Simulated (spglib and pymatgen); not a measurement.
Simulated powder pattern, Co Kα, λ = 1.79026 Å (kinematic, ideal powder, no thermal factors, no anomalous dispersion; the 14 strongest lines at most, above 1 %, up to 2θ = 90°):

```
2θ (°)  I/Imax (%)
------  ----------
33.38           36
35.09           60
36.73           36
37.46           76
41.32          100
41.98           64
43.01           45
43.40           63
45.77           35
46.86           49
48.87           38
53.80           35
78.13           31
83.01           44
```

**Question.** Which structure gives this pattern?
(A) Zr4Si3Sb5, P-4m2 (No. 115), a = b = 3.8497 Å, c = 17.4356 Å, α = β = γ = 90.00°
(B) Zr2(V2Sb3)3, P4/nmm, origin choice 1 (No. 129), a = b = 9.7666 Å, c = 7.2415 Å, α = β = γ = 90.00°
(C) ZrVCo, Amm2 (No. 38), a = 8.0590 Å, b = 5.1104 Å, c = 8.8460 Å, α = β = γ = 90.00°
(D) ZrVCo, Amm2 (No. 38), a = 8.3984 Å, b = 5.1479 Å, c = 8.5526 Å, α = β = γ = 90.00°

**Answer.** B, Zr2(V2Sb3)3, P4/nmm, origin choice 1 (No. 129), a = b = 9.7666 Å, c = 7.2415 Å, α = β = γ = 90.00°

Other candidates: Zr4Si3Sb5, DFT-relaxed, Materials Project mp-1215356; ZrVCo, DFT-relaxed, Materials Project mp-1215324; ZrVCo, DFT-relaxed, Materials Project mp-1215194.

Structure: Materials Project mp-29785, relaxed with DFT. By spglib and pymatgen, symprec 0.01 Å.
